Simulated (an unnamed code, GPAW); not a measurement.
**STM contrast on 1T-IrSeTe under 2H-NbSTe, AA'**

What would a tunnelling microscope show on 1T-IrSeTe under 2H-NbSTe, AA'?

Calculated with GPAW 26.7.0 and the unnamed code; unnamed-code plane waves; layer without images along its normal, relaxation of atoms and in-plane cell, with D3(BJ) dispersion; PAW set soft_1, in the first sound run; inputs show where later runs differ.

Report form: the programs' logs are mostly left out.

## (1) The structure

The cell holds 6 atoms: 2 Te, 1 Ir, 1 Se, 1 Nb and 1 S. Cell: a = 3.653 Å, b = 3.653 Å, c = 27.532 Å, α = 90.0°, β = 90.0°, γ = 120.0°. Regions: layer 1: 1T-IrSeTe, 3 atoms (1 Te, 1 Ir and 1 Se); layer 2: 2H-NbSTe, 3 atoms (1 Te, 1 Nb and 1 S). Vacuum lies along c.

## (2) Relaxation

Forces are removed first; all later runs use this geometry.

input.yaml reads:

```yaml
crystal:
  lattice:
    - [3.6528695, 0.0, 0.0]
    - [-1.82643475, 3.1634777837, 0.0]
    - [0.0, 0.0, 27.5318232803]
  atoms:
    - { symbol: Te, position: [0.6666666667, 0.3333333333, 0.3268944417] }
    - { symbol: Ir, position: [0.0, 0.0, 0.3854206914] }
    - { symbol: Se, position: [0.3333333333, 0.6666666667, 0.4323298496] }
    - { symbol: Te, position: [0.0, 0.0, 0.5485589844] }
    - { symbol: Nb, position: [0.3333333333, 0.6666666667, 0.6203086352] }
    - { symbol: S, position: [0.0, 0.0, 0.6731055583] }
  periodic: [true, true, false]
kpoints:
  mp_grid: { grid: [9, 9, 1] }
hamiltonian:
  xc: pbe
  dispersion: d3bj
  pseudopotentials: { kind: paw, paw: { folder: soft_1 } }
scf:
  occupations: { method: fermi_dirac, width: 0.05 }
relax:
  f_tol: 0.01
  max_steps: 90
  cell: {}
```

Started as:

```
$ dft run input.yaml --threads 4 --pin off --max-ram 8192MiB --backend cpu --events-out ev --progress --plain --runs-dir out
```

Elapsed: 71 s, on 4 threads of AMD EPYC 7R43, shared host; peak memory 1.2 GiB; 4 min of CPU time.

Relaxation path:

```
step  energy less that of the first step (eV)  largest force component (eV/Å)  volume (Å³)
   1                                   0.0000                          1.1979       495.32
   2                                  -0.1039                          1.2165       481.80
   3                                  -0.1815                          0.2028       473.84
   4                                  -0.1881                          0.1152       474.20
   5                                  -0.1891                          0.0375       473.67
   6                                  -0.1892                          0.0620       472.24
   7                                  -0.1894                          0.0053       472.30
  8*                                  -0.1881                          0.0049       472.30
```

Relaxation steps marked * repeat the geometry before them on a plane-wave basis chosen anew for their cell, so energy and pressure can jump there.

Forces are held to the 6 operations that the run works with; a distortion that breaks them can't arise in this run.

```
cell as run  before  after  change
      a (Å)   3.653  3.567  -2.4 %
      b (Å)   3.653  3.567  -2.4 %
```

The atoms that moved most (Å, along periodic axes as changes of fractional coordinates times the final cell, across vacuum about the mean position):

```
atom     dx     dy      dz  length
  S6  0.000  0.000  -0.170   0.170
 Se3  0.000  0.000   0.159   0.159
 Ir2  0.000  0.000   0.145   0.145
 Nb5  0.000  0.000  -0.085   0.085
 Te4  0.000  0.000  -0.044   0.044
```

The relaxed structure:

```xyz
6
Lattice="3.5670 0.0000 0.0000 -1.7835 3.0891 0.0000 0.0000 0.0000 42.8636" Properties=species:S:1:pos:R:3
Te    1.7835    1.0297    8.9951
Ir    0.0000    0.0000   10.7562
Se    0.0000    2.0594   12.0620
Te    0.0000    0.0000   15.0588
Nb    0.0000    2.0594   16.9933
S     0.0000    0.0000   18.3618
```

Numbers from this step:

* free energy: -36825.3997 eV
* smearing term TS: 0.04613 eV
* symmetry operations: 6

The relaxation lowered the energy of the cell by 0.188 eV.

## (3) Plane waves, PBE

The work function is the vacuum plateau of the electrostatic potential less the Fermi level; a dipole layer lets the two faces have plateaus of their own.

This step: GPAW, PAW setups; slab in vacuum (GPAW 26.7.0).

The cell differs from the one that the last finished run ended in (c 42.864 → 27.367 Å).

run.py reads:

```python
import json
import numpy as np
from ase import Atoms
from ase.dft.stm import STM
from gpaw import GPAW, PW

slab = Atoms(
    ['Te', 'Ir', 'Se', 'Te', 'Nb', 'S'],
    positions=[
        [1.78348, 1.02969, 9.00000],
        [-0.00000, -0.00000, 10.76108],
        [0.00000, 2.05938, 12.06691],
        [-0.00000, -0.00000, 15.06375],
        [0.00000, 2.05938, 16.99820],
        [-0.00000, -0.00000, 18.36670]],
    cell=[[3.56695, 0.0, -0.0], [-1.78348, 3.08907, -0.0], [-0.0, -0.0, 27.3667]],
    pbc=[True, True, False])

slab.calc = GPAW(mode=PW(400), xc='PBE', kpts={'size': (9, 9, 1), 'gamma': True},
                 occupations={'name': 'fermi-dirac', 'width': 0.05}, nbands='160%',
                 convergence={'density': 1e-05}, maxiter=200,
                 poissonsolver={'dipolelayer': 'xy'},
                 symmetry={'tolerance': 1e-3}, txt='slab.txt')
result = {}
energy = slab.get_potential_energy()
fermi = slab.calc.get_fermi_level()
v = slab.calc.get_electrostatic_potential().mean((0, 1)) - fermi
n = slab.calc.get_pseudo_density().mean((0, 1))
L = slab.cell[2, 2]
z = np.arange(len(v)) * L / len(v)
low, high = slab.positions[:, 2].min(), slab.positions[:, 2].max()
below, above = np.interp([low - 6.8, high + 6.8], z, v)
slopes = [np.interp(x, z, np.gradient(v, z)) for x in (low - 6.8, high + 6.8)]
eps = np.array([[slab.calc.get_eigenvalues(k, s) for k in range(len(slab.calc.get_ibz_k_points()))]
                for s in range(slab.calc.get_number_of_spins())]) - fermi
top, bottom = eps[eps < 0].max(), eps[eps > 0].min()
dipole = slab.get_dipole_moment()[2]
print(f'energy {energy:.4f} eV, Fermi level {fermi:.4f} eV, dipole {dipole:.5f} e A')
print(f'potential 6.8 A off the faces, from the Fermi level: lower {below:.4f} eV, upper {above:.4f} eV')
print(f'slope of the potential there: lower {slopes[0]:.5f}, upper {slopes[1]:.5f} eV/A')
print(f'nearest levels on the mesh: {top:.4f} and {bottom:.4f} eV')
print('magnetic moment', round(slab.get_magnetic_moment(), 3))
result.update(energy=energy, fermi=fermi, dipole=dipole, below=below, above=above, slopes=slopes, edges=[top, bottom],
              z=z.tolist(), v=v.tolist(), n=n.tolist(), positions=slab.positions.tolist(),
              forces=slab.get_forces(apply_constraint=False).tolist(), moments=slab.get_magnetic_moments().tolist())

# Images need the states of the whole zone, up to time reversal
slab.calc = slab.calc.fixed_density(symmetry={'point_group': False}, txt='states.txt', nbands='250%',
                                    convergence={'bands': 'CBM+1.8'})
stm = STM(slab)
result['stm'] = []
for bias in [-2.0, -1.0, 1.5]:
    height = high + 3.5
    current = stm.get_averaged_current(bias, height)
    x, y, h = stm.scan(bias, current)
    i, f = divmod(height / L * stm.ldos.shape[2], 1)
    I = abs((1 - f) * stm.ldos[:, :, int(i)] + f * stm.ldos[:, :, int(i) + 1])
    print(f'bias {bias} V: mean current at 3.5 A {current:.4e}, corrugation {np.ptp(h):.4f} A')
    result['stm'].append(dict(bias=bias, current=current, h=(h - high).tolist(), I=I.tolist()))
json.dump(result, open('result.json', 'w'))
```

Started as:

```
$ OMP_NUM_THREADS=1 OPENBLAS_NUM_THREADS=1 python run.py
```

This step gave:

- dipole along the normal: -0.05976 e·Å
- levels nearest the Fermi level on the mesh: -0.02895, 0.01204 eV from the Fermi level
- upper work function: 5.543 eV
- lower work function: 4.574 eV
- corrugation -2: 0.5135 Å
- corrugation -1: 0.5015 Å
- corrugation 1.5: 0.2696 Å

The electrostatic potential energy of an electron (without an applied field's), less the Fermi level, planar mean oscillates, so the rows of the table below give means over windows of 1 Å about each position, cut where the curve ends. Its maxima inside the range that stand out by 2 % of the span (Å: eV): 9.9: -4.65, 11.4: -9.11, 13.5: 3.42, 16.0: -3.18, 17.7: -7.17. Its minima: 9.0: -20.8, 10.8: -16.8, 12.1: -17.9, 15.1: -20.1, 17.0: -17.4, 18.4: -14.6.

The electrostatic potential energy of an electron (without an applied field's), less the Fermi level, planar mean by z; means over each step:

```csv
z (Å),"electrostatic potential energy of an electron (without an applied field's), less the Fermi level, planar mean (eV)"
0,4.76
1,4.57
2,4.57
3,4.57
4,4.57
5,4.57
6,4.55
7,4.22
8,-0.650
9,-16.3
10,-7.47
11,-13.4
12,-13.6
13,0.484
14,0.375
15,-15.5
16,-5.59
17,-14.1
18,-10.5
19,-1.57
20,5.19
21,5.53
22,5.54
23,5.54
24,5.54
25,5.54
26,5.54
27,5.48
```

The pseudo valence density, planar mean oscillates, so the rows of the table below give means over windows of 1 Å about each position, cut where the curve ends. Its maxima inside the range that stand out by 2 % of the span (Å: e/Å³): 8.6: 0.287, 10.7: 1.37, 12.4: 0.334, 14.5: 0.294, 15.6: 0.354, 17.1: 1.07. Its minima: 9.0: 0.0985, 12.2: 0.237, 13.5: 0.0708, 15.0: 0.118, 16.0: 0.310.

Pseudo valence density, planar mean against z; means over each step:

```csv
z (Å),"pseudo valence density, planar mean (e/Å³)"
5,6.4e-5
6,1.0e-3
7,0.0153
8,0.160
9,0.215
10,0.521
11,1.01
12,0.359
13,0.168
14,0.156
15,0.211
16,0.355
17,0.852
18,0.445
19,0.226
20,0.0209
21,8.4e-4
22,3.6e-5
```

Tip height over the top atom over a1 and a2. Sample bias -2 V, constant current at the mean current 3.5 Å over the top atom.

Ten even steps from '_' (3.19 Å) to '@' (3.70 Å):
```
@@@@@@%%##**==--------==**##%%@@@@@@
@@@@%%##**==--::::::--==**##%%@@@@@@
%%%%##**++--::....::--++**##%%%%@@@@
%%##**++==::..__..::==++**##%%%%%%%%
##**==--::..____..::--==**##########
++==--::..______..::--==++**######**
==--::..________..::--==++++****++++
----::..........::----==============
----::::::::::::------============--
--------==--------------------------
======++++==========------------====
++**********++++====----------====++
############**++====--------====++**
%%%%%%%%%%####**====------====**####
%%@@@@%%%%####**====----====**####%%
@@@@@@@@%%####++====--====++####%%@@
@@@@@@@@%%##**++==----==++**##%%@@@@
@@@@@@%%%%##++==------==++##%%%%@@@@
```
Columns: a1 from 0 to 0.944; rows upwards: a2 from 0 to 0.944.

Local density of states summed over the bias window over a1 and a2. Sample bias -2 V, constant height 3.5 Å over the top atom.

Ten even steps from '_' (0.39 × 1e-5 arbitrary) to '@' (1.70 × 1e-5 arbitrary):
```
@@@@%%**++--::........::--++**%%@@@@
%%%%**++==::..........::==++**%%%%@@
##**++==--....____....--==++**##%%%%
**++==--....______....--==++****##**
==--::....________....::--==++++++++
--::....__________....::--==========
::....____________....::------------
......__________......::::::::::::::
......................::::::::::::..
....................................
::::::----::::::::::............::::
----======------::::..........::::--
==++++++++====--::::........::::--==
**********++==--::::......::::--==++
##%%%%##**++==--::::....::::--==++**
%%@@%%%%##++==--::::..::::--==++##%%
@@@@@@%%**++==--::....::--==++**%%@@
@@@@%%##**==--::......::--==**##%%@@
```
Columns: a1 from 0 to 0.944; rows upwards: a2 from 0 to 0.944.

Tip height over the top atom over a1 and a2. Sample bias -1 V, constant current at the mean current 3.5 Å over the top atom.

Values in Å, 12 rows by 16 columns, each cell a mean:
```
3.66 3.65 3.62 3.57 3.51 3.44 3.38 3.35 3.36 3.40 3.46 3.53 3.59 3.63 3.65 3.66
3.64 3.61 3.57 3.50 3.43 3.36 3.30 3.29 3.33 3.39 3.46 3.54 3.59 3.63 3.64 3.64
3.58 3.53 3.46 3.39 3.32 3.24 3.21 3.23 3.32 3.39 3.46 3.53 3.58 3.60 3.61 3.60
3.51 3.45 3.38 3.31 3.23 3.19 3.19 3.23 3.32 3.39 3.46 3.52 3.55 3.57 3.57 3.55
3.42 3.37 3.31 3.25 3.21 3.21 3.23 3.28 3.35 3.40 3.45 3.49 3.51 3.51 3.50 3.47
3.39 3.35 3.32 3.30 3.28 3.29 3.31 3.34 3.38 3.42 3.44 3.47 3.48 3.47 3.45 3.43
3.41 3.41 3.40 3.40 3.40 3.40 3.41 3.41 3.43 3.44 3.44 3.45 3.45 3.44 3.44 3.43
3.48 3.48 3.49 3.49 3.48 3.48 3.47 3.46 3.45 3.45 3.44 3.44 3.45 3.45 3.46 3.47
3.57 3.58 3.58 3.58 3.57 3.55 3.52 3.49 3.47 3.45 3.44 3.45 3.47 3.49 3.52 3.55
3.62 3.63 3.63 3.62 3.60 3.57 3.53 3.49 3.46 3.44 3.45 3.47 3.50 3.54 3.57 3.60
3.66 3.66 3.65 3.63 3.60 3.56 3.51 3.46 3.43 3.43 3.45 3.49 3.54 3.59 3.62 3.64
3.67 3.67 3.65 3.62 3.58 3.53 3.46 3.42 3.40 3.41 3.45 3.52 3.57 3.61 3.64 3.66
```
Columns: a1 from 0 to 0.944; rows upwards: a2 from 0 to 0.944.

Local density of states summed over the bias window over a1 and a2. Sample bias -1 V, constant height 3.5 Å over the top atom.

Values in units of 1e-6 arbitrary, 12 rows by 16 columns, each cell a mean:
```
5.4 5.1 4.6 4.0 3.3 2.8 2.4 2.2 2.2 2.5 2.9 3.5 4.2 4.8 5.2 5.5
4.9 4.5 3.9 3.2 2.7 2.2 1.9 1.9 2.0 2.4 2.9 3.5 4.2 4.7 5.1 5.1
4.0 3.5 2.9 2.4 2.0 1.7 1.5 1.6 1.9 2.4 2.9 3.5 4.0 4.3 4.4 4.4
3.3 2.8 2.3 1.9 1.6 1.4 1.4 1.6 2.0 2.4 2.9 3.4 3.7 3.8 3.8 3.7
2.6 2.3 2.0 1.7 1.5 1.5 1.6 1.8 2.1 2.5 2.9 3.1 3.3 3.3 3.2 3.0
2.4 2.2 2.0 1.9 1.8 1.8 1.9 2.1 2.4 2.6 2.8 3.0 3.0 3.0 2.9 2.7
2.6 2.5 2.5 2.5 2.5 2.5 2.5 2.6 2.7 2.8 2.8 2.9 2.9 2.8 2.8 2.7
3.0 3.1 3.1 3.1 3.1 3.1 3.0 2.9 2.9 2.8 2.8 2.8 2.8 2.9 2.9 3.0
3.9 4.0 4.0 4.0 3.9 3.6 3.4 3.2 3.0 2.9 2.8 2.9 3.0 3.2 3.4 3.6
4.6 4.8 4.7 4.6 4.2 3.8 3.5 3.2 2.9 2.8 2.8 3.0 3.2 3.5 3.9 4.3
5.4 5.4 5.2 4.8 4.3 3.8 3.3 2.9 2.7 2.7 2.9 3.2 3.6 4.1 4.6 5.1
5.6 5.5 5.2 4.6 4.0 3.4 3.0 2.6 2.5 2.6 2.9 3.4 3.9 4.5 5.1 5.5
```
Columns: a1 from 0 to 0.944; rows upwards: a2 from 0 to 0.944.

Tip height over the top atom over a1 and a2. Sample bias 1.5 V, constant current at the mean current 3.5 Å over the top atom.

Ten even steps from '_' (3.37 Å) to '@' (3.63 Å):
```
@@@@%%%%**++--::::::::--++**%%%%@@@@
@@%%%%##++==::::..::::==++##%%%%@@@@
%%%%##**==::........::==**##%%%%%%%%
##**++==::....__....::==++**####%%##
**++==::..________..::==++****####**
==--::....______....::--==++++**++++
--::::..________..::::--============
::::......__......::::--------------
::::::........::::::::--::::::::--::
::::::::::::::::::::::::::::::::::::
----========--------::::::::::::----
==++++**++++====--::::::..::::::--==
****####****++==--::::::::::::--==++
##%%%%%%##**++==--::::::::::--==++**
%%%%%%%%####**==--::::::::--==**####
@@@@@@%%%%##++==----::----==++##%%%%
@@@@@@%%##**++==--::::--==++**##%%@@
@@@@@@%%##**==--::::::--==**##%%@@@@
```
Columns: a1 from 0 to 0.944; rows upwards: a2 from 0 to 0.944.

Local density of states summed over the bias window over a1 and a2. Sample bias 1.5 V, constant height 3.5 Å over the top atom.

Ten even steps from '0' (1.16 × 1e-5 arbitrary) to '9' (2.11 × 1e-5 arbitrary):
```
998754211112457899
887543111113457889
775432100123457788
654321000123456676
443210000123445555
321100000112344444
211000000112333333
211000001122222222
111111111122222222
211222112221111122
223333222211111122
344444332211111223
455554432211112234
677765432211122345
788765432211223456
898875432222234578
999865432222345689
998764322122346789
```
Columns: a1 from 0 to 0.944; rows upwards: a2 from 0 to 0.944.

Force by atom:

```csv
atom,x (eV/Å),y (eV/Å),z (eV/Å),size
Te1,0.000,0.000,-0.050,0.050
Ir2,0.000,0.000,-0.167,0.167
Se3,0.000,0.000,-0.010,0.010
Te4,0.000,0.000,0.104,0.104
Nb5,0.000,0.000,0.055,0.055
S6,0.000,0.000,0.068,0.068
```

The potential is flat to 6.5e-5 eV/Å where it is read, so the vacuum is wide enough. The geometry is the other program's minimum (found with a dispersion term); here the largest force on a free atom is 0.17 eV/Å.

(Continued in part 2 of 2.)

[Logs are printed without paths, hosts, clocks, repeated set-up lines and the standing remarks that a program may print on its own settings, such as how far it seeks lower states.]

[Hosts, paths, dates, database ids (printed as entryN), source tags and the programs' standing remarks are cut or masked in the printed files.]
